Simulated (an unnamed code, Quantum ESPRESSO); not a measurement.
# Screening and band shifts of 1T-CaClI, 2 layers, AB stacking, part 3 of 7

How does 1T-CaClI, 2 layers, AB stacking respond to a gate-like field without added charge?

Quantum ESPRESSO 7.5; plane-wave DFT, PBE, GBRV ultrasoft pseudopotentials; geometry and cross-check by the unnamed code with PAW datasets.

So far. Step 3 (Ground state: no field): The run needed 12 iterations to bring the estimated error under 1e-09 Ry; the largest force on any atom, held or free, is 0.08 eV/Å. Step 4 (Electrostatic potential): The vacuum is flat to 0.1 meV/Å, so its level is well defined. Inside the slab the curve depends on the local part of the pseudopotentials; only the vacuum level has a meaning of its own.

### Step 5. Bands along a path: no field

The density is frozen and the levels are solved along a path.

Input file f0.bands.in:

```
&control
  prefix = 'f0.bands'
  outdir = './out'
  pseudo_dir = './pseudo'
  calculation = 'bands'
  tefield = .true.
  dipfield = .true.
/
&system
  ibrav = 0
  nat = 6
  ntyp = 3
  ecutwfc = 40
  ecutrho = 200
  occupations = 'smearing'
  smearing = 'fd'
  degauss = 0.004
  edir = 3
  emaxpos = 0.97
  eopreg = 0.04
  eamp = 0.0
  nbnd = 30
/
&electrons
  conv_thr = 1e-07
  mixing_beta = 0.4
  electron_maxstep = 120
  mixing_mode = 'local-TF'
/
ATOMIC_SPECIES
  I   126.9045  i_pbe_v1.uspp.F.UPF
  Ca  40.0780  ca_pbe_v1.uspp.F.UPF
  Cl  35.4500  cl_pbe_v1.4.uspp.F.UPF
CELL_PARAMETERS angstrom
  4.25924098959971 0.00000000000000 0.00000000000000
  -2.12962049479986 3.68861089783332 -0.00000000000000
  0.00000000000000 -0.00000000000000 26.69550169150000
ATOMIC_POSITIONS crystal
  I   0.666666666667 0.333333333333 0.322306698796
  Ca  -0.000000000000 -0.000000000000 0.393078157437
  Cl  0.333333333333 0.666666666667 0.441166258841
  I   0.000000000000 -0.000000000000 0.559586118880
  Ca  0.333333333333 0.666666666667 0.630134656969
  Cl  0.666666666667 0.333333333333 0.678841045977
K_POINTS crystal_b
4
  0.0000000000 0.0000000000 0.0000000000 14
  0.5000000000 0.0000000000 0.0000000000 14
  0.3333333333 0.3333333333 0.0000000000 14
  0.0000000000 0.0000000000 0.0000000000 1
```

Started as:

```
> cp -r out/f0.save out/f0.bands.save
> cp out/f0.xml out/f0.bands.xml
> OMP_NUM_THREADS=1 mpirun -n 4 pw.x -nk 4 -in f0.bands.in > f0.bands.out
```

Output:

```text
[banner, memory and clock lines left out]
Program PWSCF v.7.5 starts

          URL

     Presently no symmetry can be used with electric field

     Atomic positions and unit cell read from directory:
     ./out/f0.bands.save/

     G-vector sticks info

     bravais-lattice index     =            0
     lattice parameter (alat)  =       8.0488  a.u.
     unit-cell volume          =    2830.2822 (a.u.)^3
     number of atoms/cell      =            6
     number of atomic types    =            3
     number of electrons       =        48.00
     number of Kohn-Sham states=           30
     kinetic-energy cutoff     =      40.0000  Ry
     charge density cutoff     =     200.0000  Ry
     Exchange-correlation=  SLA  PW   PBX  PBC
                           (   1   4   3   4   0   0   0)

     celldm(1)=   8.048799  celldm(2)=   0.000000  celldm(3)=   0.000000
     celldm(4)=   0.000000  celldm(5)=   0.000000  celldm(6)=   0.000000

     crystal axes: (cart. coord. in units of alat)
               a(1) = (   1.000000   0.000000   0.000000 )
               a(2) = (  -0.500000   0.866025  -0.000000 )
               a(3) = (   0.000000  -0.000000   6.267666 )

     reciprocal axes: (cart. coord. in units 2 pi/alat)
               b(1) = (  1.000000  0.577350  0.000000 )
               b(2) = ( -0.000000  1.154701  0.000000 )
               b(3) = ( -0.000000  0.000000  0.159549 )

     PseudoPot. # 1 for I  read from file:
     ./pseudo/i_pbe_v1.uspp.F.UPF
     Pseudo is Ultrasoft + core correction, Zval =  7.0
     Generated by new atomic code, or converted to UPF format
     Using radial grid of  893 points,  6 beta functions with:
                l(1) =   0
                l(2) =   0
                l(3) =   1
                l(4) =   1
                l(5) =   2
                l(6) =   2
     Q(r) pseudized with  8 coefficients,  rinner =    1.500   1.500   1.500
                                                       1.500   1.500

     PseudoPot. # 2 for Ca read from file:
     ./pseudo/ca_pbe_v1.uspp.F.UPF
     Pseudo is Ultrasoft + core correction, Zval = 10.0
     Generated by new atomic code, or converted to UPF format
     Using radial grid of  845 points,  6 beta functions with:
                l(1) =   0
                l(2) =   0
                l(3) =   1
                l(4) =   1
                l(5) =   2
                l(6) =   2
     Q(r) pseudized with  8 coefficients,  rinner =    1.500   1.500   1.500
                                                       1.500   1.500

     PseudoPot. # 3 for Cl read from file:
     ./pseudo/cl_pbe_v1.4.uspp.F.UPF
     Pseudo is Ultrasoft + core correction, Zval =  7.0
     Generated by new atomic code, or converted to UPF format
     Using radial grid of  909 points,  6 beta functions with:
                l(1) =   0
                l(2) =   0
                l(3) =   1
                l(4) =   1
                l(5) =   2
                l(6) =   2
     Q(r) pseudized with  8 coefficients,  rinner =    1.300   1.300   1.300
                                                       1.300   1.300

     atomic species   valence    mass     pseudopotential
     I                 7.00   126.90450     I ( 1.00)
     Ca               10.00    40.07800     Ca( 1.00)
     Cl                7.00    35.45000     Cl( 1.00)

     No symmetry found

   Cartesian axes

     site n.     atom                  positions (alat units)
         1        I      tau(   1) = (   0.5000000   0.2886751   2.0201109  )
         2        Ca     tau(   2) = (   0.0000000  -0.0000000   2.4636828  )
         3        Cl     tau(   3) = (  -0.0000000   0.5773503   2.7650829  )
         4        I      tau(   4) = (   0.0000000   0.0000000   3.5072991  )
         5        Ca     tau(   5) = (  -0.0000000   0.5773503   3.9494738  )
         6        Cl     tau(   6) = (   0.5000000   0.2886751   4.2547492  )

     number of k points=    43  Fermi-Dirac smearing, width (Ry)=  0.0040
                       cart. coord. in units 2pi/alat
        k(    1) = (   0.0000000   0.0000000   0.0000000), wk =   0.0465116
        k(    2) = (   0.0357143   0.0206197   0.0000000), wk =   0.0465116
        k(    3) = (   0.0714286   0.0412393   0.0000000), wk =   0.0465116
        k(    4) = (   0.1071429   0.0618590   0.0000000), wk =   0.0465116
        k(    5) = (   0.1428571   0.0824786   0.0000000), wk =   0.0465116
        k(    6) = (   0.1785714   0.1030983   0.0000000), wk =   0.0465116
        k(    7) = (   0.2142857   0.1237179   0.0000000), wk =   0.0465116
        k(    8) = (   0.2500000   0.1443376   0.0000000), wk =   0.0465116
        k(    9) = (   0.2857143   0.1649572   0.0000000), wk =   0.0465116
        k(   10) = (   0.3214286   0.1855769   0.0000000), wk =   0.0465116
        k(   11) = (   0.3571429   0.2061965   0.0000000), wk =   0.0465116
        k(   12) = (   0.3928571   0.2268162   0.0000000), wk =   0.0465116
        k(   13) = (   0.4285714   0.2474358   0.0000000), wk =   0.0465116
        k(   14) = (   0.4642857   0.2680555   0.0000000), wk =   0.0465116
        k(   15) = (   0.5000000   0.2886751   0.0000000), wk =   0.0465116
        k(   16) = (   0.4880952   0.3092948   0.0000000), wk =   0.0465116
        k(   17) = (   0.4761905   0.3299144   0.0000000), wk =   0.0465116
        k(   18) = (   0.4642857   0.3505341   0.0000000), wk =   0.0465116
        k(   19) = (   0.4523810   0.3711537   0.0000000), wk =   0.0465116
        k(   20) = (   0.4404762   0.3917734   0.0000000), wk =   0.0465116
        k(   21) = (   0.4285714   0.4123930   0.0000000), wk =   0.0465116
        k(   22) = (   0.4166667   0.4330127   0.0000000), wk =   0.0465116
        k(   23) = (   0.4047619   0.4536324   0.0000000), wk =   0.0465116
        k(   24) = (   0.3928571   0.4742520   0.0000000), wk =   0.0465116
        k(   25) = (   0.3809524   0.4948717   0.0000000), wk =   0.0465116
        k(   26) = (   0.3690476   0.5154913   0.0000000), wk =   0.0465116
        k(   27) = (   0.3571429   0.5361110   0.0000000), wk =   0.0465116
        k(   28) = (   0.3452381   0.5567306   0.0000000), wk =   0.0465116
        k(   29) = (   0.3333333   0.5773503   0.0000000), wk =   0.0465116
        k(   30) = (   0.3095238   0.5361110   0.0000000), wk =   0.0465116
        k(   31) = (   0.2857143   0.4948717   0.0000000), wk =   0.0465116
        k(   32) = (   0.2619048   0.4536324   0.0000000), wk =   0.0465116
        k(   33) = (   0.2380952   0.4123930   0.0000000), wk =   0.0465116
        k(   34) = (   0.2142857   0.3711537   0.0000000), wk =   0.0465116
        k(   35) = (   0.1904762   0.3299144   0.0000000), wk =   0.0465116
[...]
1.9550   2.5478   3.1862   3.4228   3.6650   3.8391

          k = 0.4286 0.4124 0.0000 ( 12102 PWs)   bands (ev):

   -41.8981 -41.3317 -22.9675 -22.9196 -22.9122 -22.4036 -22.3545 -22.3470
   -16.2737 -15.7676 -12.9435 -12.3391  -5.3587  -4.8949  -4.8224  -4.7070
    -4.3363  -4.2976  -3.7955  -3.2881  -3.0879  -2.9587  -2.5168  -2.3833
     2.0349   2.6263   3.1397   3.3889   3.6328   3.8042

          k = 0.4167 0.4330 0.0000 ( 12114 PWs)   bands (ev):

   -41.8981 -41.3317 -22.9656 -22.9194 -22.9153 -22.4017 -22.3543 -22.3501
   -16.2722 -15.7660 -12.9389 -12.3345  -5.3339  -4.8767  -4.8468  -4.7007
    -4.3668  -4.2976  -3.7717  -3.2774  -3.0970  -3.0211  -2.5413  -2.4455
     2.1203   2.7096   3.0930   3.3527   3.6010   3.7732

          k = 0.4048 0.4536 0.0000 ( 12112 PWs)   bands (ev):

   -41.8980 -41.3316 -22.9636 -22.9193 -22.9184 -22.3997 -22.3542 -22.3532
   -16.2707 -15.7644 -12.9343 -12.3298  -5.3065  -4.8903  -4.8416  -4.6924
    -4.4038  -4.2927  -3.7460  -3.2742  -3.1235  -3.0574  -2.5952  -2.4798
     2.2087   2.7949   3.0468   3.3143   3.5688   3.7490

          k = 0.3929 0.4743 0.0000 ( 12100 PWs)   bands (ev):

   -41.8980 -41.3316 -22.9614 -22.9220 -22.9189 -22.3976 -22.3568 -22.3538
   -16.2692 -15.7628 -12.9297 -12.3251  -5.2769  -4.9244  -4.8167  -4.6835
    -4.4430  -4.2869  -3.7183  -3.2919  -3.1522  -3.0665  -2.6672  -2.4943
     2.2980   2.8781   3.0025   3.2745   3.5351   3.7331

          k = 0.3810 0.4949 0.0000 ( 12094 PWs)   bands (ev):

   -41.8979 -41.3315 -22.9593 -22.9253 -22.9187 -22.3954 -22.3601 -22.3536
   -16.2678 -15.7614 -12.9254 -12.3208  -5.2457  -4.9616  -4.7892  -4.6747
    -4.4825  -4.2810  -3.6887  -3.3361  -3.1582  -3.0654  -2.7413  -2.5022
     2.3858   2.9315   2.9855   3.2353   3.4999   3.7251

          k = 0.3690 0.5155 0.0000 ( 12092 PWs)   bands (ev):

   -41.8979 -41.3315 -22.9572 -22.9284 -22.9186 -22.3934 -22.3631 -22.3535
   -16.2666 -15.7601 -12.9216 -12.3170  -5.2134  -4.9996  -4.7613  -4.6666
    -4.5208  -4.2758  -3.6575  -3.3911  -3.1523  -3.0567  -2.8111  -2.5075
     2.4695   2.8996   3.0473   3.2007   3.4643   3.7227

          k = 0.3571 0.5361 0.0000 ( 12096 PWs)   bands (ev):

   -41.8979 -41.3315 -22.9554 -22.9309 -22.9184 -22.3917 -22.3656 -22.3534
   -16.2656 -15.7591 -12.9186 -12.3140  -5.1808  -5.0371  -4.7353  -4.6591
    -4.5563  -4.2718  -3.6250  -3.4449  -3.1461  -3.0385  -2.8737  -2.5111
     2.5439   2.8597   3.0985   3.1834   3.4313   3.7174

          k = 0.3452 0.5567 0.0000 ( 12074 PWs)   bands (ev):

   -41.8978 -41.3314 -22.9542 -22.9326 -22.9184 -22.3905 -22.3673 -22.3533
   -16.2650 -15.7585 -12.9167 -12.3120  -5.1491  -5.0720  -4.7154  -4.6510
    -4.5855  -4.2691  -3.5929  -3.4910  -3.1433  -3.0106  -2.9276  -2.5132
     2.5990   2.8295   3.1054   3.2010   3.4075   3.6979

          k = 0.3333 0.5774 0.0000 ( 12060 PWs)   bands (ev):

   -41.8978 -41.3314 -22.9538 -22.9332 -22.9183 -22.3901 -22.3678 -22.3533
   -16.2648 -15.7582 -12.9160 -12.3113  -5.1288  -5.0936  -4.7080  -4.6454
    -4.5991  -4.2682  -3.5739  -3.5149  -3.1428  -2.9800  -2.9664  -2.5139
     2.6193   2.8192   3.1003   3.2138   3.4000   3.6880

          k = 0.3095 0.5361 0.0000 ( 12074 PWs)   bands (ev):

   -41.8979 -41.3315 -22.9550 -22.9312 -22.9184 -22.3913 -22.3659 -22.3534
   -16.2658 -15.7593 -12.9192 -12.3145  -5.1739  -5.0425  -4.7288  -4.6608
    -4.5595  -4.2721  -3.6167  -3.4519  -3.1406  -3.0384  -2.8791  -2.5112
     2.5686   2.8219   3.1157   3.2018   3.3974   3.7140

          k = 0.2857 0.4949 0.0000 ( 12068 PWs)   bands (ev):

   -41.8980 -41.3316 -22.9569 -22.9270 -22.9187 -22.3931 -22.3617 -22.3536
   -16.2690 -15.7627 -12.9294 -12.3249  -5.2158  -4.9801  -4.7588  -4.6780
    -4.4976  -4.2834  -3.6531  -3.3556  -3.1286  -3.0734  -2.7646  -2.5036
     2.4856   2.7933   3.0591   3.2845   3.3712   3.6996

          k = 0.2619 0.4536 0.0000 ( 12120 PWs)   bands (ev):

   -41.8982 -41.3318 -22.9575 -22.9234 -22.9178 -22.3936 -22.3582 -22.3527
   -16.2748 -15.7687 -12.9475 -12.3432  -5.2378  -4.9206  -4.7742  -4.6930
    -4.4374  -4.2993  -3.6633  -3.2524  -3.1119  -3.0686  -2.6349  -2.4921
     2.4083   2.7527   2.9836   3.3090   3.3965   3.6859

          k = 0.2381 0.4124 0.0000 ( 12122 PWs)   bands (ev):

   -41.8984 -41.3321 -22.9560 -22.9232 -22.9140 -22.3920 -22.3580 -22.3488
   -16.2831 -15.7774 -12.9731 -12.3691  -5.2380  -4.8662  -4.7698  -4.7042
    -4.3916  -4.3093  -3.6446  -3.1735  -3.0684  -3.0210  -2.4998  -2.4735
     2.3464   2.7135   2.9192   3.2766   3.4213   3.6718

          k = 0.2143 0.3712 0.0000 ( 12112 PWs)   bands (ev):

   -41.8988 -41.3324 -22.9523 -22.9245 -22.9093 -22.3883 -22.3594 -22.3440
   -16.2940 -15.7888 -13.0054 -12.4017  -5.2177  -4.8227  -4.7457  -4.7084
    -4.3833  -4.2899  -3.5939  -3.1274  -2.9971  -2.9275  -2.4640  -2.3490
     2.3033   2.6791   2.8719   3.2440   3.3964   3.6149

          k = 0.1905 0.3299 0.0000 ( 12104 PWs)   bands (ev):

   -41.8992 -41.3328 -22.9468 -22.9262 -22.9047 -22.3827 -22.3610 -22.3394
   -16.3070 -15.8023 -13.0426 -12.4394  -5.1800  -4.8021  -4.7192  -4.6851
    -4.3983  -4.2541  -3.5079  -3.0738  -2.9290  -2.8026  -2.4435  -2.2066
     2.2794   2.6507   2.8423   3.2124   3.3211   3.5186

          k = 0.1667 0.2887 0.0000 ( 12086 PWs)   bands (ev):

   -41.8997 -41.3333 -22.9407 -22.9271 -22.9007 -22.3766 -22.3618 -22.3353
   -16.3216 -15.8176 -13.0827 -12.4799  -5.1293  -4.8098  -4.7009  -4.6268
    -4.4154  -4.2215  -3.3854  -3.0169  -2.8415  -2.6732  -2.4163  -2.0700
     2.2724   2.6284   2.8278   3.1740   3.2011   3.3920

          k = 0.1429 0.2474 0.0000 ( 12064 PWs)   bands (ev):

   -41.9002 -41.3338 -22.9376 -22.9239 -22.8971 -22.3733 -22.3586 -22.3318
   -16.3372 -15.8338 -13.1233 -12.5210  -5.0738  -4.8322  -4.6818  -4.5587
    -4.4293  -4.1959  -3.2328  -2.9760  -2.7226  -2.5466  -2.3735  -1.9437
     2.2782   2.6099   2.8239   3.0635   3.1091   3.2760

          k = 0.1190 0.2062 0.0000 ( 12044 PWs)   bands (ev):

   -41.9007 -41.3343 -22.9386 -22.9162 -22.8942 -22.3740 -22.3510 -22.3288
   -16.3528 -15.8501 -13.1621 -12.5601  -5.0311  -4.8443  -4.6661  -4.5029
    -4.4248  -4.1772  -3.0954  -2.9183  -2.6049  -2.4261  -2.2895  -1.8314
     2.2926   2.5888   2.8222   2.9342   3.0059   3.2188

          k = 0.0952 0.1650 0.0000 ( 12042 PWs)   bands (ev):

   -41.9011 -41.3347 -22.9406 -22.9075 -22.8919 -22.3759 -22.3423 -22.3265
   -16.3675 -15.8653 -13.1968 -12.5952  -5.0259  -4.8176  -4.6550  -4.4997
    -4.3661  -4.1643  -3.0690  -2.7577  -2.5281  -2.3297  -2.1299  -1.7360
     2.3119   2.5564   2.7705   2.8564   2.9207   3.1815

          k = 0.0714 0.1237 0.0000 ( 12034 PWs)   bands (ev):

   -41.9015 -41.3351 -22.9427 -22.8996 -22.8901 -22.3779 -22.3343 -22.3246
   -16.3802 -15.8785 -13.2258 -12.6245  -5.0487  -4.7616  -4.6479  -4.5178
    -4.2886  -4.1562  -3.1003  -2.5794  -2.4664  -2.2572  -1.9295  -1.6598
     2.3318   2.5066   2.6666   2.7878   2.9109   3.1428

          k = 0.0476 0.0825 0.0000 ( 12021 PWs)   bands (ev):

   -41.9018 -41.3354 -22.9443 -22.8933 -22.8888 -22.3796 -22.3279 -22.3234
   -16.3900 -15.8887 -13.2475 -12.6464  -5.0750  -4.7033  -4.6439  -4.5376
    -4.2177  -4.1515  -3.1442  -2.5142  -2.3309  -2.2039  -1.7421  -1.6046
     2.3268   2.4643   2.5815   2.6931   2.9561   3.1067

          k = 0.0238 0.0412 0.0000 ( 11997 PWs)   bands (ev):

   -41.9019 -41.3356 -22.9454 -22.8892 -22.8881 -22.3806 -22.3238 -22.3226
   -16.3962 -15.8952 -13.2609 -12.6599  -5.0936  -4.6590  -4.6419  -4.5543
    -4.1671  -4.1492  -3.1808  -2.5028  -2.2066  -2.1713  -1.6086  -1.5712
     2.2730   2.4799   2.5271   2.6132   3.0195   3.0764

          k = 0.0000 0.0000 0.0000 ( 12059 PWs)   bands (ev):

   -41.9020 -41.3356 -22.9457 -22.8878 -22.8878 -22.3810 -22.3224 -22.3224
   -16.3984 -15.8974 -13.2654 -12.6645  -5.1002  -4.6413  -4.6413  -4.5621
    -4.1485  -4.1485  -3.1952  -2.5008  -2.1603  -2.1603  -1.5601  -1.5601
     2.2428   2.5083   2.5083   2.5694   3.0604   3.0604

     XML data file, pseudopotentials, collected wavefunctions

[key lines of the parts left out:]
Dipole field          0.0007 Ry au,
```

Band numbers count within the set of bands kept for display. The electronic bands at the labelled points (eV, zero at the highest filled level of the SCF mesh; v1 is the highest filled band, c1 the lowest empty one):

```
  point     v4     v3     v2     v1    c1    c2    c3    c4
      Γ  -0.60  -0.60   0.00   0.00  3.80  4.07  4.07  4.13
halfway  -1.20  -0.89  -0.85  -0.30  3.61  4.16  4.43  4.59
      M  -1.52  -1.13  -0.93  -0.55  3.30  3.90  4.89  5.12
halfway  -1.54  -1.46  -0.98  -0.89  3.68  4.27  4.65  4.91
      K  -1.58  -1.42  -1.41  -0.95  4.18  4.38  4.66  4.77
halfway  -1.28  -1.11  -0.86  -0.51  3.83  4.19  4.39  4.73
      Γ  -0.60  -0.60   0.00   0.00  3.80  4.07  4.07  4.13
```

Along this path the valence top lies at Γ and the conduction bottom at M.

### Step 6. Self-consistent run: field 0.1 V/Å

eamp is the field in Hartree atomic units (1 a.u. = 51.42 V/Å). With dipfield on, it is the field in the vacuum beside an isolated sheet. The run starts from the density of the one before.

Input file f1.in:

```
&control
  prefix = 'f1'
  outdir = './out'
  pseudo_dir = './pseudo'
  calculation = 'scf'
  tprnfor = .true.
  tefield = .true.
  dipfield = .true.
/
&system
  ibrav = 0
  nat = 6
  ntyp = 3
  ecutwfc = 40
  ecutrho = 200
  occupations = 'smearing'
  smearing = 'fd'
  degauss = 0.004
  edir = 3
  emaxpos = 0.97
  eopreg = 0.04
  eamp = 0.00194469
/
&electrons
  conv_thr = 1e-09
  mixing_beta = 0.4
  electron_maxstep = 120
  mixing_mode = 'plain'
  startingpot = 'file'
/
ATOMIC_SPECIES
  I   126.9045  i_pbe_v1.uspp.F.UPF
  Ca  40.0780  ca_pbe_v1.uspp.F.UPF
  Cl  35.4500  cl_pbe_v1.4.uspp.F.UPF
CELL_PARAMETERS angstrom
  4.25924098959971 0.00000000000000 0.00000000000000
  -2.12962049479986 3.68861089783332 -0.00000000000000
  0.00000000000000 -0.00000000000000 26.69550169150000
ATOMIC_POSITIONS crystal
  I   0.666666666667 0.333333333333 0.322306698796
  Ca  -0.000000000000 -0.000000000000 0.393078157437
  Cl  0.333333333333 0.666666666667 0.441166258841
  I   0.000000000000 -0.000000000000 0.559586118880
  Ca  0.333333333333 0.666666666667 0.630134656969
  Cl  0.666666666667 0.333333333333 0.678841045977
K_POINTS automatic
  6 6 1 0 0 0
```

Started as:

```
> cp -r out/f0.save out/f1.save
> OMP_NUM_THREADS=1 mpirun -n 4 pw.x -nk 2 -in f1.in > f1.out
```

Output:

```text
[banner, memory and clock lines left out]
Program PWSCF v.7.5 starts
[...]
number of electrons       =        48.00
     number of Kohn-Sham states=           29
     kinetic-energy cutoff     =      40.0000  Ry
     charge density cutoff     =     200.0000  Ry
[...]
number of k points=    20  Fermi-Dirac smearing, width (Ry)=  0.0040
[...]
Dense  grid:   134915 G-vectors     FFT dimensions: (  40,  40, 240)
[...]
The initial density is read from file :
[...]
negative rho (up, down):  2.956E-02 0.000E+00
[...]
Starting wfcs are   36 randomized atomic wfcs
[...]
negative rho (up, down):  2.962E-02 0.000E+00
[...]
estimated scf accuracy    <       0.00374715 Ry
[...]
negative rho (up, down):  2.964E-02 0.000E+00
[...]
estimated scf accuracy    <       0.00208281 Ry
[...]
negative rho (up, down):  2.964E-02 0.000E+00
[...]
estimated scf accuracy    <       0.00001966 Ry
[...]
negative rho (up, down):  2.961E-02 0.000E+00
[...]
estimated scf accuracy    <       0.00000567 Ry
[...]
negative rho (up, down):  2.960E-02 0.000E+00
[...]
estimated scf accuracy    <       0.00000106 Ry
[...]
negative rho (up, down):  2.957E-02 0.000E+00
[...]
estimated scf accuracy    <       0.00000009 Ry
[...]
negative rho (up, down):  2.956E-02 0.000E+00
[...]
estimated scf accuracy    <       0.00000005 Ry
[...]
negative rho (up, down):  2.956E-02 0.000E+00
[...]
estimated scf accuracy    <          6.6E-09 Ry
[...]
negative rho (up, down):  2.956E-02 0.000E+00
[...]
estimated scf accuracy    <          2.3E-09 Ry
[...]
negative rho (up, down):  2.956E-02 0.000E+00
[...]
Computed dipole along edir(3) :
        Dipole                0.3096 Ry au,          0.7870 Debye
        Dipole field          0.0014 Ry au,
        E field amplitude [Ha a.u.]:  1.9447E-03
        Potential amp.        0.0552 Ry
        Total length         48.4293 bohr
[...]
the Fermi energy is    -0.1126 ev
!    total energy              =    -348.61627748 Ry
     estimated scf accuracy    <          6.4E-10 Ry
     smearing contrib. (-TS)   =      -0.00000000 Ry
     internal energy E=F+TS    =    -348.61627748 Ry
[...]
one-electron contribution =   -1437.57675717 Ry
     hartree contribution      =     723.94322070 Ry
     xc contribution           =    -139.71453316 Ry
     ewald contribution        =     504.73257076 Ry
     electric field correction =      -0.00077861 Ry
     convergence has been achieved in  10 iterations
     negative rho (up, down):  2.956E-02 0.000E+00
[...]
Total force =     0.005958     Total SCF correction =     0.000094
[...]
```

Read from the output:

```
free energy                          : -4743.1661 eV
Fermi energy                         : -0.1126 eV
dipole along the normal              : 0.1638 e·Å
valence top, on the run's zero       : -1.684 eV
conduction bottom, on the run's zero : 1.840 eV
gap by band count                    : 3.525 eV
```

The dipole goes from 0.0879 to 0.1638 e Å, 0.7597 e Å per V/Å.

[end of part 3 of 7]

[Logs are printed without paths, hosts, clocks, repeated set-up lines and the standing remarks that a program may print on its own settings, such as how far it seeks lower states.]

[Hosts, paths, dates, database ids (printed as entryN), source tags and the programs' standing remarks are cut or masked in the printed files.]

[Maps of the electrostatic potential energy from the unnamed code leave out the sawtooth potential of an applied field or a dipole correction, so their vacuum need not be flat; planar profiles and work functions include it.]
